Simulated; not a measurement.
All values below come from an electronic-structure code with PBE0-D4/def2-TZVP. No frequencies were computed at this level; a stability line speaks of the orbitals, not of the geometry.

Input for the program:
```yaml
crystal:
  periodic: [false, false, false]
  atoms:
    - { symbol: N, position_ang: [1.202716, -0.15154, -0.44528] }
    - { symbol: C, position_ang: [-0.149486, -0.089772, -0.058803] }
    - { symbol: O, position_ang: [-0.697644, -1.335747, 0.187301] }
    - { symbol: C, position_ang: [-0.745057, 1.02472, 0.322861] }
    - { symbol: O, position_ang: [-1.345438, 2.041651, 0.321683] }
    - { symbol: H, position_ang: [1.692467, -0.888301, 0.049689] }
    - { symbol: H, position_ang: [1.680277, 0.734353, -0.358594] }
    - { symbol: H, position_ang: [-1.637834, -1.335365, -0.018856] }
basis:
  gaussian: { orbitals: def2-tzvp }
hamiltonian:
  xc: pbe0
  dispersion: d4
relax:
  max_steps: 150
```

Output:

```
WARN dft: RAYON_NUM_THREADS=2 ignored (pool sized by the plan → 2); use --threads N
Functional definition: PBE0
949 factors; their error is unknown
mean field evaluation 1: about -7692.5675 eV, gradient 6.3e1 eV
mean field evaluation 2: about -7687.0661 eV, gradient 8.3e1 eV
mean field evaluation 4: about -7699.3474 eV, gradient 3.3e0 eV
mean field evaluation 8: about -7699.3659 eV, gradient 2.0e-1 eV
mean field evaluation 16: about -7699.3815 eV, gradient 4.3e-4 eV
mean field -7699.38150756 eV, -282.9470515747 hartree, gradient 2.7e-5 eV, S^2 0.000000; 0 other end points of the search recorded, 0 dependent functions left out
reference -7699.38153149 eV, -282.9470524540 hartree; 19, 19 occupied and 154, 154 virtual orbitals, 949 factors
relax step   1: F+E_penalty+E_count = -7699.48726572 eV  Δ(F+E_penalty+E_count) = +0.000e0 eV  max|allowed force component| = 9.282e-1 eV/Å  Δτ_max = 0.0000 Å  (33 SCF iters, accepted)
these checks for a lower state are left out or cut short: starts, cluster_reference, orbital_swaps, neighbouring_geometries, increment
949 factors; their error is unknown
mean field -7699.42612607 eV, -282.9486912744 hartree, gradient 9.3e-6 eV, S^2 0.000000; 0 other end points of the search recorded, 0 dependent functions left out
reference -7699.42615006 eV, -282.9486921562 hartree; 19, 19 occupied and 154, 154 virtual orbitals, 949 factors
relax step   2: F+E_penalty+E_count = -7699.53183320 eV  Δ(F+E_penalty+E_count) = -4.457e-2 eV  max|allowed force component| = 2.555e-1 eV/Å  Δτ_max = 0.0927 Å  (37 SCF iters, accepted)
these checks for a lower state are left out or cut short: starts, cluster_reference, orbital_swaps, neighbouring_geometries, increment
949 factors; their error is unknown
mean field evaluation 32: about -7699.4506 eV, gradient 7.2e-3 eV
mean field -7699.45062590 eV, -282.9495916268 hartree, gradient 1.7e-5 eV, S^2 0.000000; 0 other end points of the search recorded, 0 dependent functions left out
reference -7699.45065026 eV, -282.9495925221 hartree; 19, 19 occupied and 154, 154 virtual orbitals, 949 factors
relax step   3: F+E_penalty+E_count = -7699.55629208 eV  Δ(F+E_penalty+E_count) = -2.446e-2 eV  max|allowed force component| = 7.192e-1 eV/Å  Δτ_max = 0.1614 Å  (36 SCF iters, accepted)
these checks for a lower state are left out or cut short: starts, cluster_reference, orbital_swaps, neighbouring_geometries, increment
949 factors; their error is unknown
mean field -7699.55592116 eV, -282.9534611560 hartree, gradient 1.8e-5 eV, S^2 0.000000; 0 other end points of the search recorded, 0 dependent functions left out
reference -7699.55594578 eV, -282.9534620608 hartree; 19, 19 occupied and 154, 154 virtual orbitals, 949 factors
relax step   4: F+E_penalty+E_count = -7699.66158685 eV  Δ(F+E_penalty+E_count) = -1.053e-1 eV  max|allowed force component| = 4.997e-1 eV/Å  Δτ_max = 0.2000 Å  (40 SCF iters, accepted)
these checks for a lower state are left out or cut short: starts, cluster_reference, orbital_swaps, neighbouring_geometries, increment
949 factors; their error is unknown
mean field -7699.62965494 eV, -282.9561708227 hartree, gradient 2.1e-5 eV, S^2 0.000000; 0 other end points of the search recorded, 0 dependent functions left out
reference -7699.62967931 eV, -282.9561717183 hartree; 19, 19 occupied and 154, 154 virtual orbitals, 949 factors
relax step   5: F+E_penalty+E_count = -7699.73567420 eV  Δ(F+E_penalty+E_count) = -7.409e-2 eV  max|allowed force component| = 4.455e-1 eV/Å  Δτ_max = 0.1682 Å  (41 SCF iters, accepted)
these checks for a lower state are left out or cut short: starts, cluster_reference, orbital_swaps, neighbouring_geometries, increment
949 factors; their error is unknown
mean field -7699.60103582 eV, -282.9551190892 hartree, gradient 2.3e-5 eV, S^2 0.000000; 0 other end points of the search recorded, 0 dependent functions left out
reference -7699.60106026 eV, -282.9551199875 hartree; 19, 19 occupied and 154, 154 virtual orbitals, 949 factors
relax step   6: F+E_penalty+E_count = -7699.70668389 eV  Δ(F+E_penalty+E_count) = +2.899e-2 eV  max|allowed force component| = 2.047e0 eV/Å  Δτ_max = 0.1919 Å  (40 SCF iters, rejected (line search))
these checks for a lower state are left out or cut short: starts, cluster_reference, orbital_swaps, neighbouring_geometries, increment
949 factors; their error is unknown
mean field evaluation 64: about -7699.6775 eV, gradient 2.7e-5 eV
mean field -7699.67753829 eV, -282.9579305032 hartree, gradient 2.7e-5 eV, S^2 0.000000; 0 other end points of the search recorded, 0 dependent functions left out
reference -7699.67756277 eV, -282.9579314028 hartree; 19, 19 occupied and 154, 154 virtual orbitals, 949 factors
relax step   7: F+E_penalty+E_count = -7699.78345382 eV  Δ(F+E_penalty+E_count) = -4.778e-2 eV  max|allowed force component| = 3.448e-1 eV/Å  Δτ_max = 0.0958 Å  (34 SCF iters, accepted)
these checks for a lower state are left out or cut short: starts, cluster_reference, orbital_swaps, neighbouring_geometries, increment
949 factors; their error is unknown
mean field -7699.71322722 eV, -282.9592420473 hartree, gradient 9.8e-6 eV, S^2 0.000000; 0 other end points of the search recorded, 0 dependent functions left out
reference -7699.71325180 eV, -282.9592429505 hartree; 19, 19 occupied and 154, 154 virtual orbitals, 949 factors
relax step   8: F+E_penalty+E_count = -7699.81925702 eV  Δ(F+E_penalty+E_count) = -3.580e-2 eV  max|allowed force component| = 2.170e-1 eV/Å  Δτ_max = 0.0999 Å  (35 SCF iters, accepted)
these checks for a lower state are left out or cut short: starts, cluster_reference, orbital_swaps, neighbouring_geometries, increment
949 factors; their error is unknown
mean field -7699.74214516 eV, -282.9603047621 hartree, gradient 2.6e-5 eV, S^2 0.000000; 0 other end points of the search recorded, 0 dependent functions left out
reference -7699.74216970 eV, -282.9603056639 hartree; 19, 19 occupied and 154, 154 virtual orbitals, 949 factors
relax step   9: F+E_penalty+E_count = -7699.84818583 eV  Δ(F+E_penalty+E_count) = -2.893e-2 eV  max|allowed force component| = 1.704e-1 eV/Å  Δτ_max = 0.1500 Å  (33 SCF iters, accepted)
these checks for a lower state are left out or cut short: starts, cluster_reference, orbital_swaps, neighbouring_geometries, increment
949 factors; their error is unknown
mean field -7699.71656211 eV, -282.9593646023 hartree, gradient 2.2e-5 eV, S^2 0.000000; 0 other end points of the search recorded, 0 dependent functions left out
reference -7699.71658660 eV, -282.9593655022 hartree; 19, 19 occupied and 154, 154 virtual orbitals, 949 factors
relax step  10: F+E_penalty+E_count = -7699.82259855 eV  Δ(F+E_penalty+E_count) = +2.559e-2 eV  max|allowed force component| = 1.133e0 eV/Å  Δτ_max = 0.0768 Å  (35 SCF iters, rejected (line search))
these checks for a lower state are left out or cut short: starts, cluster_reference, orbital_swaps, neighbouring_geometries, increment
949 factors; their error is unknown
mean field -7699.74562064 eV, -282.9604324837 hartree, gradient 2.1e-5 eV, S^2 0.000000; 0 other end points of the search recorded, 0 dependent functions left out
reference -7699.74564516 eV, -282.9604333847 hartree; 19, 19 occupied and 154, 154 virtual orbitals, 949 factors
relax step  11: F+E_penalty+E_count = -7699.85165224 eV  Δ(F+E_penalty+E_count) = -3.466e-3 eV  max|allowed force component| = 5.304e-2 eV/Å  Δτ_max = 0.0384 Å  (34 SCF iters, accepted)
these checks for a lower state are left out or cut short: starts, cluster_reference, orbital_swaps, neighbouring_geometries, increment
949 factors; their error is unknown
mean field evaluation 96: about -7699.7455 eV, gradient 4.5e-1 eV
mean field -7699.74574251 eV, -282.9604369621 hartree, gradient 2.0e-5 eV, S^2 0.000000; 0 other end points of the search recorded, 0 dependent functions left out
reference -7699.74576702 eV, -282.9604378627 hartree; 19, 19 occupied and 154, 154 virtual orbitals, 949 factors
relax step  12: F+E_penalty+E_count = -7699.85180062 eV  Δ(F+E_penalty+E_count) = -1.484e-4 eV  max|allowed force component| = 6.956e-2 eV/Å  Δτ_max = 0.0267 Å  (34 SCF iters, accepted)
these checks for a lower state are left out or cut short: starts, cluster_reference, orbital_swaps, neighbouring_geometries, increment
949 factors; their error is unknown
mean field -7699.74610302 eV, -282.9604502105 hartree, gradient 1.6e-5 eV, S^2 0.000000; 0 other end points of the search recorded, 0 dependent functions left out
reference -7699.74612753 eV, -282.9604511114 hartree; 19, 19 occupied and 154, 154 virtual orbitals, 949 factors
relax step  13: F+E_penalty+E_count = -7699.85213538 eV  Δ(F+E_penalty+E_count) = -3.348e-4 eV  max|allowed force component| = 2.747e-2 eV/Å  Δτ_max = 0.0061 Å  (35 SCF iters, accepted)
these checks for a lower state are left out or cut short: starts, cluster_reference, orbital_swaps, neighbouring_geometries, increment
949 factors; their error is unknown
mean field -7699.74606334 eV, -282.9604487524 hartree, gradient 1.6e-5 eV, S^2 0.000000; 0 other end points of the search recorded, 0 dependent functions left out
reference -7699.74608784 eV, -282.9604496529 hartree; 19, 19 occupied and 154, 154 virtual orbitals, 949 factors
relax step  14: F+E_penalty+E_count = -7699.85212932 eV  Δ(F+E_penalty+E_count) = +6.065e-6 eV  max|allowed force component| = 3.720e-2 eV/Å  Δτ_max = 0.0059 Å  (36 SCF iters, rejected (line search))
these checks for a lower state are left out or cut short: starts, cluster_reference, orbital_swaps, neighbouring_geometries, increment
949 factors; their error is unknown
mean field -7699.74616279 eV, -282.9604524070 hartree, gradient 1.6e-5 eV, S^2 0.000000; 0 other end points of the search recorded, 0 dependent functions left out
reference -7699.74618730 eV, -282.9604533078 hartree; 19, 19 occupied and 154, 154 virtual orbitals, 949 factors
relax step  15: F+E_penalty+E_count = -7699.85220120 eV  Δ(F+E_penalty+E_count) = -6.582e-5 eV  max|allowed force component| = 1.197e-2 eV/Å  Δτ_max = 0.0029 Å  (37 SCF iters, accepted)
these checks for a lower state are left out or cut short: starts, cluster_reference, orbital_swaps, neighbouring_geometries, increment
949 factors; their error is unknown
mean field evaluation 128: about -7699.7462 eV, gradient 1.6e-5 eV
mean field -7699.74615980 eV, -282.9604522974 hartree, gradient 1.6e-5 eV, S^2 0.000000; 0 other end points of the search recorded, 0 dependent functions left out
reference -7699.74618430 eV, -282.9604531977 hartree; 19, 19 occupied and 154, 154 virtual orbitals, 949 factors
relax step  16: F+E_penalty+E_count = -7699.85220659 eV  Δ(F+E_penalty+E_count) = -5.384e-6 eV  max|allowed force component| = 1.877e-2 eV/Å  Δτ_max = 0.0081 Å  (37 SCF iters, accepted)
these checks for a lower state are left out or cut short: starts, cluster_reference, orbital_swaps, neighbouring_geometries, increment
949 factors; their error is unknown
mean field -7699.74617551 eV, -282.9604528744 hartree, gradient 1.6e-5 eV, S^2 0.000000; 0 other end points of the search recorded, 0 dependent functions left out
reference -7699.74620001 eV, -282.9604537749 hartree; 19, 19 occupied and 154, 154 virtual orbitals, 949 factors
relax step  17: F+E_penalty+E_count = -7699.85221904 eV  Δ(F+E_penalty+E_count) = -1.245e-5 eV  max|allowed force component| = 2.872e-3 eV/Å  Δτ_max = 0.0034 Å  (37 SCF iters, accepted)
949 factors; their error is unknown
mean field evaluation 160: about -7699.7462 eV, gradient 6.6e-5 eV
mean field -7699.74617551 eV, -282.9604528744 hartree, gradient 1.6e-5 eV, S^2 0.000000; 1 other end points of the search recorded, 0 dependent functions left out
reference -7699.74620001 eV, -282.9604537749 hartree; 19, 19 occupied and 154, 154 virtual orbitals, 949 factors
Total energy: -7699.85224354 eV, -282.9643508028 hartree
Atom 0 at     1.092706    -0.277186    -0.270756 Å, force    -0.000851     0.000271     0.001387 eV/Å
Atom 1 at    -0.240262    -0.108847     0.115603 Å, force     0.000548     0.000714    -0.001152 eV/Å
Atom 2 at    -1.068191    -1.202672     0.242434 Å, force    -0.000447     0.000083     0.000804 eV/Å
Atom 3 at    -0.708944     1.081692     0.434078 Å, force     0.001384     0.002612     0.001098 eV/Å
Atom 4 at    -1.074293     2.151306     0.710778 Å, force    -0.000421    -0.002872    -0.000915 eV/Å
Atom 5 at     1.781379    -0.301373     0.466853 Å, force     0.000113    -0.000283    -0.000755 eV/Å
Atom 6 at     1.401672     0.252854    -1.068951 Å, force    -0.000268    -0.000035     0.000200 eV/Å
Atom 7 at    -1.184065    -1.595776    -0.630038 Å, force    -0.000058    -0.000491    -0.000667 eV/Å
Dipole moment:     0.379876    -0.110373    -0.361916 e Å
```

Cost: around 2.6 core-minutes (rough).
